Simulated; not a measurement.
# Relaxing random alloy of the tetragonal HfO2-TiO2 line, x = 0.375 (96 atoms), part 3 of 4

Wanted: the relaxed structure of random alloy of the tetragonal HfO2-TiO2 line, x = 0.375 (96 atoms) and its electronic structure.

Kohn-Sham DFT, PBE, PAW (set soft_2), plane waves.

The cell: 20 Hf, 12 Ti and 64 O. The host structure and its lattice constant were typed by rule, without a check against the phase diagram. No spin–orbit coupling is included.

So far. Step 3 (Cell and atoms relaxed): The relaxation changed the energy by -129 meV/atom, and atoms moved by 0.47 Å r.m.s., 0.74 Å at most.

**5. Single point at the relaxed geometry**

The electronic structure is read at the final geometry, in a run of its own.

Input file input.yaml:

```yaml
crystal:
  lattice:
    - [10.1169, 0.09806, -0.78623]
    - [0.09806, 10.13084, 0.13351]
    - [-0.80992, 0.13753, 10.67412]
  atoms:
    - { symbol: Hf, position: [0.26412, 0.34925, 0.11136] }
    - { symbol: Ti, position: [0.24379, 0.14823, 0.35075] }
    - { symbol: O, position: [0.09792, 0.97244, 0.07368] }
    - { symbol: O, position: [0.08601, 0.03451, 0.31563] }
    [... 86 atom lines left out ...]
    - { symbol: Hf, position: [0.48936, 0.60365, 0.64188] }
    - { symbol: Hf, position: [0.48602, 0.89764, 0.88867] }
    - { symbol: O, position: [0.8943, 0.71974, 0.53164] }
    - { symbol: O, position: [0.88685, 0.7494, 0.77953] }
    - { symbol: O, position: [0.6622, 0.77295, 0.93473] }
    - { symbol: O, position: [0.65128, 0.72004, 0.68981] }
kpoints:
  mp_grid: { grid: [2, 2, 2] }
hamiltonian:
  xc: pbe
scf:
  occupations: { method: fermi_dirac, width: 0.025 }
output:
  forces: true
  stress: true
  populations: true
  dos:
    method: { smearing: { sigma: 0.08 } }
    de: 0.05
    projected: { site_lists: { Hf: [Hf], O: [O], Ti: [Ti] } }
  eigenvalues: true
  write_density: true
  write_potential: true
  volumetric_format: npy
```

Command:

```console
> dft run input.yaml --threads 5 --pin off --max-ram 76800MiB --backend cuda --events-out ev --progress --plain --runs-dir out
```

Numbers of over 12 decimals in the logs are rounded to 6 here.

The program printed:

```text
[...]
GPU FFT provider: cuFFT
GPU libraries: cuBLAS 13.8.2, cuFFT 12.4.0, cuSOLVER 12.3.4
Crystal: 96 atoms, lattice volume = 1087.259 Å³
Basis set: ecut = 420 eV, 21219 PW (Γ), exchange–correlation on 144×144×144 points (8 copies of the dense FFT grid, shifted against one another)
Bands: 629, of which v1, the nominal top of the filled ones, is band 524 counted from 1 (523 counted from 0)
Symmetry: 1 space group operations
[...]
k-points: 8
[...]
GPU buffer pool allocated for 373248 grid points (all kernels)
[...]
SCF iter   1: F=—  HF=-380894.693552 eV  |F-HF|=—  |Δ(HF+E_count)|=         —  Δρ=4.13e-3  dr2=1.25e-1  ethr=1.77e-3  ⟨swp⟩=5.0  Hψ=15313  notcnv=0  defer=497
[...]
SCF iter  11: F=-380894.706442 eV  HF=-380894.706442 eV  |F-HF|=4.89e-9  |Δ(HF+E_count)|=   1.60e-8  Δρ=1.31e-6  dr2=2.16e-8  ethr=9.54e-12  ⟨swp⟩=15.0  Hψ=48782  notcnv=0
SCF 1 converged in 11 iterations: F = -380894.706442 eV  dr2 = 2.16e-8
[...]
SCF converged after 11 iterations
Free energy (F): -380894.706442 eV
[...]
Internal energy: -380894.706442 eV  (E = F + TS)
E sigma→0 (E₀):  -380894.706442 eV
Fermi energy:    13.323142 eV
[...]
--- Forces (eV/Å), atoms counted from 1 ---
  atom   1  Hf     0.00366470     0.00396995    -0.00310848
  atom   2  Ti     0.00292205    -0.00017656     0.00031865
  atom   3  O      0.00060692     0.00102304     0.00195971
  atom   4  O      0.00274013     0.00254124     0.00084575
  atom   5  O      0.00045777    -0.00029843    -0.00210205
  atom   6  O     -0.00131369     0.00225751    -0.00072712
  atom   7  Ti    -0.00264022     0.00093276    -0.00588610
  atom   8  Hf    -0.00262263     0.00271937     0.00219455
  atom   9  O      0.00198978     0.00282261     0.00122154
  atom  10  O      0.00284817     0.00203565     0.00170133
  atom  11  O     -0.00077594    -0.00207421     0.00155530
  atom  12  O     -0.00096481     0.00056931     0.00123866
  atom  13  Hf     0.00435994     0.00237975     0.00475834
  atom  14  Hf    -0.00168680     0.00098854    -0.00265220
[...]
atom  95  O     -0.00336800     0.00438807     0.00462285
  atom  96  O     -0.00286475    -0.00036811    -0.00350907
  max |Σ_I F_I| component: 2.16e-5 eV/Å
--- Stress (GPa, compression-positive) ---
        0.026397      -0.007228      -0.019026
       -0.007228       0.021244       0.005714
       -0.019026       0.005714       0.014168
  P = ⅓ Tr σ = 0.0206 GPa (0.206 kbar)
--- Band table (eV; the first three rows and the last of 8) ---
[...]
--- Löwdin populations: 96 sites ---
  site symbol       q [e]
     0     Hf     24.5701
     1     Ti     10.6301
     2      O      6.6023
[...]
95      O      6.6354
  spilling = 0.002763 (of n_electrons = 1048.000000)
```

Elapsed: 10 s, on 1 × NVIDIA H100 80GB HBM3 with 5 threads of AMD EPYC 7R13 (Zen 3), shared host; peak memory 2.6 GiB; 25 s of CPU time.

That memory is the host's; the program planned up to 19.4 GiB on the GPU.

Read from the output:

```
free energy                                      : -380894.7064 eV
free energy per atom                             : -3967.6532 eV/atom
SCF cycles                                       : 11
pressure                                         : 0.0206 GPa
r.m.s. force component                           : 0.00269 eV/Å
longest force                                    : 0.00955 eV/Å
Fermi energy                                     : 13.32 eV
gap (highest filled to lowest empty level) : 2.754 eV
spilling of the projection                       : 0.002763
```

Löwdin charges by element (they lack the spilled electrons, 0.030 e an atom on average):

| element | coordination | atoms | mean charge (e) | spread | least | most |
| --- | --- | --- | --- | --- | --- | --- |
| Hf | all | 20 | 1.42 | 0.0117 | 1.40 | 1.44 |
| O | all | 64 | -0.656 | 0.0301 | -0.715 | -0.602 |
| Ti | all | 12 | 1.38 | 0.0122 | 1.37 | 1.41 |

Density of states as counts of states in windows of 1 eV (from the Fermi level), total and the larger projections:

| from (eV) | to (eV) | total | O p | Ti d | Hf d |
| --- | --- | --- | --- | --- | --- |
| -10 | -7 | 0.0 | 0.0 | 0.0 | 0.0 |
| -7 | -6 | 17.0 | 11.8 | 1.1 | 2.7 |
| -6 | -5 | 85.8 | 61.2 | 7.6 | 13.0 |
| -5 | -4 | 71.0 | 54.5 | 5.8 | 7.2 |
| -4 | -3 | 79.3 | 64.9 | 5.4 | 5.8 |
| -3 | -2 | 93.5 | 82.9 | 3.6 | 4.2 |
| -2 | -1 | 37.3 | 34.9 | 0.7 | 1.0 |
| -1 | 1 | 0.0 | 0.0 | 0.0 | 0.0 |
| 1 | 2 | 28.4 | 3.0 | 23.2 | 1.3 |
| 2 | 3 | 44.0 | 6.7 | 32.9 | 2.8 |
| 3 | 4 | 46.4 | 6.6 | 18.4 | 17.5 |

Between -26 and -10 eV lie 408 more states.

The stored curve holds about 792 of the 1048 electrons; the rest, give or take the few that broadening carries across the Fermi level, lie in deeper levels below its range.

The levels nearest the highest filled one (over half full), pooled over k-points and spins:

| level less the highest filled one (eV) | occupation |
| --- | --- |
| -0.0717 | 2 |
| -0.0681 | 2 |
| -0.0573 | 2 |
| -0.0429 | 2 |
| -0.0094 | 2 |
| 0 | 2 |
| 2.75 | 0 |
| 2.76 | 0 |
| 2.77 | 0 |
| 2.78 | 0 |
| 2.79 | 0 |
| 2.79 | 0 |

Electrostatic potential energy in the bc plane at fractional x = 0.256, with atoms of Hf and Ti within 0.2 Å of it. With pseudopotentials it is smooth inside the atoms' cores, unlike the true potential.

Values in eV, 13 rows by 16 columns, each cell a mean:
```
 14   5  -5   3  13  15  16  17  14   6  -2   7  14  15  16  16
 11 -17 -24 -20   8  17  18  17  10 -18 -24 -18   9  17  18  17
 13  -3 -17  -7  11  16  17  17  12  -7 -19  -9  11  16  17  17
 16  15  13  13  11   4   6  14  16  14  12  13  13   8   8  14
 15  18  17  13  -6 -25 -22   4  16  18  17  15   1 -21 -22  -1
 15  18  17  14  -1 -21 -19   5  16  17  17  14   0 -23 -24  -3
 14  16  14  15  13  10  11  15  16  14  11  13  13   7   6  12
 11  -2 -14  -2  14  17  17  17  12  -7 -20 -10  10  16  17  16
 12 -13 -26 -15  11  17  18  17  11 -16 -24 -21   7  16  17  18
 16   9   1   7  14  13  15  16  15   8  -1   5  13  15  16  17
 17  17  17  14   2 -13  -6  11  16  17  16  15   9  -3   1  13
 17  18  17  12 -13 -25 -24   3  16  18  17  14  -5 -26 -23   6
 17  17  15  14   5  -9  -4  11  16  16  16  15   7  -8  -4  12
```
Columns run along b (10.1 Å; values clipped at the 3rd and 97th percentile), rows up along c (10.7 Å). Atoms in or near the plane, at fractional coordinates: Hf at (0.35, 0.11), Ti at (0.15, 0.35), Hf at (0.36, 0.62), Hf at (0.15, 0.86), Ti at (0.85, 0.10), Hf at (0.65, 0.36), Hf at (0.87, 0.60), Hf at (0.65, 0.86).

Valence density in the bc plane at fractional x = 0.256, with atoms of Hf and Ti within 0.2 Å of it. It is the smooth field of the valence electrons, not physical close to the nuclei.

Values in e/Å³, 13 rows by 16 columns, each cell a mean:
```
 0  1  2  1  0  0  0  0  0  0  1  0  0  0  0  0
 0  5 22  7  0  0  0  0  0  6 21  6  0  0  0  0
 0  2  7  2  0  0  0  0  0  2  9  3  0  0  0  0
 0  0  0  0  0  1  0  0  0  0  0  0  0  0  0  0
 0  0  0  0  2 14  9  1  0  0  0  0  1 10 11  1
 0  0  0  0  1 10  7  0  0  0  0  0  1 11 13  1
 1  0  0  0  0  0  0  0  0  0  0  0  0  0  0  0
 1  1  3  1  0  0  0  0  0  2  9  3  0  0  0  0
 0  2  8  3  0  0  0  0  0  4 21  7  0  0  0  0
 0  0  1  0  0  0  0  0  0  0  1  1  0  0  0  0
 0  0  0  0  1  4  2  0  0  0  0  0  0  1  1  0
 0  0  0  0  3 22 11  1  0  0  0  0  1  7  5  0
 0  0  0  0  1  3  2  0  0  0  0  0  0  2  1  0
```
Columns run along b (10.1 Å), rows up along c (10.7 Å). Atoms in or near the plane, at fractional coordinates: Hf at (0.35, 0.11), Ti at (0.15, 0.35), Hf at (0.36, 0.62), Hf at (0.15, 0.86), Ti at (0.85, 0.10), Hf at (0.65, 0.36), Hf at (0.87, 0.60), Hf at (0.65, 0.86).

Mean Löwdin charges: Hf +1.42, O -0.66, Ti +1.38 e. The largest share in the top eV of filled states is O p (93 % of the projected weight), and in the lowest eV of empty states Ti d (80 % of the projected weight).

A closer look about Ti32, one of the 12 Ti atoms: 13 atoms, nearest first, numbered in the order of the input, with positions taken from that point.

| atom | x | y | z | distance (Å) | bonds | Löwdin charge (e) |
| --- | --- | --- | --- | --- | --- | --- |
| Ti32 | 0.00 | 0.00 | 0.00 | 0.00 | 6 | 1.37 |
| O4 | 1.06 | 1.32 | -0.82 | 1.88 | 3 | -0.61 |
| O35 | 1.52 | -1.11 | 0.34 | 1.92 | 3 | -0.63 |
| O53 | -1.54 | 0.70 | 0.91 | 1.92 | 3 | -0.66 |
| O82 | -0.83 | -1.40 | -1.07 | 1.95 | 4 | -0.68 |
| O15 | 0.81 | 0.85 | 1.86 | 2.20 | 3 | -0.63 |
| O54 | -1.18 | 1.03 | -1.66 | 2.28 | 4 | -0.67 |
| O93 | -1.08 | -1.86 | 1.60 | 2.68 | 3 | -0.67 |
| Hf50 | -2.20 | 2.38 | -0.14 | 3.24 | 7 | 1.41 |
| Ti7 | 0.31 | 1.92 | -2.61 | 3.25 | 7 | 1.37 |
| Hf37 | 2.53 | -0.31 | 2.09 | 3.30 | 7 | 1.44 |
| Hf73 | -1.96 | -0.58 | -2.78 | 3.45 | 7 | 1.42 |
| Hf74 | -2.30 | -2.66 | -0.13 | 3.52 | 7 | 1.43 |

The column of bonds counts only the pairs O-Hf within 2.82 Å, O-Ti within 2.64 Å; other neighbours, such as metal atoms beside each other in a compound, aren't counted, and periodic images can show an atom twice.

**6. K-mesh 3×3×3**

A denser mesh tests the sampling of the Brillouin zone.

input.yaml: that of step 5 with these lines changed.

```diff
@@ -8,3 +8,3 @@
 kpoints:
-  mp_grid: { grid: [2, 2, 2] }
+  mp_grid: { grid: [3, 3, 3] }
 hamiltonian:
@@ -22,4 +22 @@
   eigenvalues: true
-  write_density: true
-  write_potential: true
-  volumetric_format: npy
```

The program printed:

```text
[...]
GPU FFT provider: cuFFT
GPU libraries: cuBLAS 13.8.2, cuFFT 12.4.0, cuSOLVER 12.3.4
Crystal: 96 atoms, lattice volume = 1087.259 Å³
Basis set: ecut = 420 eV, 21219 PW (Γ), exchange–correlation on 144×144×144 points (8 copies of the dense FFT grid, shifted against one another)
Bands: 629, of which v1, the nominal top of the filled ones, is band 524 counted from 1 (523 counted from 0)
Symmetry: 1 space group operations
[...]
k-points: 14 of 27 (time reversal used)
[...]
GPU buffer pool allocated for 373248 grid points (all kernels)
[...]
SCF iter   1: F=—  HF=-380894.694320 eV  |F-HF|=—  |Δ(HF+E_count)|=         —  Δρ=4.13e-3  dr2=1.25e-1  ethr=1.77e-3  ⟨swp⟩=5.0  Hψ=26725  notcnv=0  defer=894
[...]
SCF iter  10: F=—  HF=-380894.707016 eV  |F-HF|=—  |Δ(HF+E_count)|=   2.74e-7  Δρ=4.25e-6  dr2=2.08e-7  ethr=4.84e-11  ⟨swp⟩=2.0  Hψ=12986  notcnv=0  defer=1364
SCF iter  11: F=-380894.707016 eV  HF=-380894.707016 eV  |F-HF|=4.95e-9  |Δ(HF+E_count)|=  1.75e-10  Δρ=1.31e-6  dr2=2.18e-8  ethr=9.54e-12  ⟨swp⟩=9.0  Hψ=33269  notcnv=0
SCF 1 converged in 11 iterations: F = -380894.707016 eV  dr2 = 2.18e-8
[...]
SCF converged after 11 iterations
Free energy (F): -380894.707016 eV
[...]
Internal energy: -380894.707016 eV  (E = F + TS)
E sigma→0 (E₀):  -380894.707016 eV
Fermi energy:    13.318659 eV
[...]
Σ components = -380894.707016   (vs F -380894.707016, Δ=0.00e0)
--- Forces (eV/Å), atoms counted from 1 ---
  atom   1  Hf     0.00358219     0.00392459    -0.00299409
  atom   2  Ti     0.00290797    -0.00011400     0.00037228
  atom   3  O      0.00059944     0.00107657     0.00197472
  atom   4  O      0.00272695     0.00242624     0.00085392
[...]
atom  96  O     -0.00286303    -0.00025466    -0.00346914
  max |Σ_I F_I| component: 2.72e-5 eV/Å
--- Stress (GPa, compression-positive) ---
        0.025815      -0.007408      -0.018578
       -0.007408       0.020917       0.005685
       -0.018578       0.005685       0.011695
  P = ⅓ Tr σ = 0.0195 GPa (0.195 kbar)
--- Band table (eV; the first three rows and the last of 14) ---
[...]
--- Löwdin populations: 96 sites ---
  site symbol       q [e]
     0     Hf     24.5701
     1     Ti     10.6301
     2      O      6.6023
[...]
95      O      6.6354
  spilling = 0.002763 (of n_electrons = 1048.000000)
```

Wall time 22 s (1 × NVIDIA H100 80GB HBM3 with 5 threads); peak memory 2.6 GiB.

That memory is the host's; the program planned up to 31.1 GiB on the GPU.

Geometry and reference: those of the single point at the relaxed geometry.

Forces differ from those of the single point at the relaxed geometry by 0.066 meV/Å r.m.s. It took 22 s and 11 cycles; the reference's time can't be set against it, since the two runs asked for unlike analyses.

**7. Coarser k-mesh (Γ alone)**

 Besides, the k-mesh goes from 2×2×2 to 1×1×1.

input.yaml: that of step 6 with these lines changed.

```diff
@@ -8,3 +8,3 @@
 kpoints:
-  mp_grid: { grid: [3, 3, 3] }
+  mp_grid: { grid: [1, 1, 1] }
 hamiltonian:
```

The program printed:

```text
[...]
GPU FFT provider: cuFFT
GPU libraries: cuBLAS 13.8.2, cuFFT 12.4.0, cuSOLVER 12.3.4
Crystal: 96 atoms, lattice volume = 1087.259 Å³
Basis set: ecut = 420 eV, 21219 PW (Γ), exchange–correlation on 144×144×144 points (8 copies of the dense FFT grid, shifted against one another)
Bands: 629, of which v1, the nominal top of the filled ones, is band 524 counted from 1 (523 counted from 0)
Symmetry: 1 space group operations
[...]
k-points: 1
[...]
GPU buffer pool allocated for 373248 grid points (all kernels)
[...]
SCF iter   1: F=—  HF=-380894.493884 eV  |F-HF|=—  |Δ(HF+E_count)|=         —  Δρ=4.07e-3  dr2=1.23e-1  ethr=1.77e-3  ⟨swp⟩=5.0  Hψ=1941  notcnv=0  defer=63
[...]
SCF iter  10: F=—  HF=-380894.508859 eV  |F-HF|=—  |Δ(HF+E_count)|=   2.82e-7  Δρ=4.28e-6  dr2=2.07e-7  ethr=4.60e-11  ⟨swp⟩=2.0  Hψ=1015  notcnv=0  defer=98
SCF iter  11: F=-380894.508859 eV  HF=-380894.508859 eV  |F-HF|=5.30e-9  |Δ(HF+E_count)|=  1.75e-10  Δρ=1.30e-6  dr2=2.09e-8  ethr=9.54e-12  ⟨swp⟩=9.0  Hψ=2444  notcnv=0
SCF 1 converged in 11 iterations: F = -380894.508859 eV  dr2 = 2.09e-8
[...]
SCF converged after 11 iterations
Free energy (F): -380894.508859 eV
[...]
Internal energy: -380894.508859 eV  (E = F + TS)
E sigma→0 (E₀):  -380894.508859 eV
Fermi energy:    13.334049 eV
[...]
Σ components = -380894.508859   (vs F -380894.508859, Δ=0.00e0)
--- Forces (eV/Å), atoms counted from 1 ---
  atom   1  Hf     0.00206899    -0.00306049    -0.01236483
  atom   2  Ti     0.00924088     0.01170462     0.00002031
  atom   3  O      0.00142814    -0.00429377    -0.00188185
  atom   4  O      0.00121249     0.01389923    -0.00243862
[...]
atom  96  O     -0.00287797    -0.01443204    -0.00417469
  max |Σ_I F_I| component: 3.07e-5 eV/Å
--- Stress (GPa, compression-positive) ---
       -0.005404      -0.017461      -0.039517
       -0.017461      -0.036693       0.014874
       -0.039517       0.014874       0.204271
  P = ⅓ Tr σ = 0.0541 GPa (0.541 kbar)
--- Band table (eV) ---
[...]
--- Löwdin populations: 96 sites ---
  site symbol       q [e]
     0     Hf     24.5668
     1     Ti     10.6272
     2      O      6.6032
[...]
95      O      6.6365
  spilling = 0.002761 (of n_electrons = 1048.000000)
```

The job ended after 5.6 s (1 × NVIDIA H100 80GB HBM3 with 5 threads; peak memory 1.2 GiB; 4 s of CPU time).

That memory is the host's; the program planned up to 4.5 GiB on the GPU.

Geometry and reference: those of the single point at the relaxed geometry.

Forces differ from those of the single point at the relaxed geometry by 8.7 meV/Å r.m.s.; the energy by +2.1 meV/atom and the pressure by +0.034 GPa.

(Part 3 of 4 ends here.)

[Logs are printed without paths, hosts, clocks, repeated set-up lines and the standing remarks that a program may print on its own settings, such as how far it seeks lower states.]

[Hosts, paths, dates, database ids (printed as entryN), source tags and the programs' standing remarks are cut or masked in the printed files.]
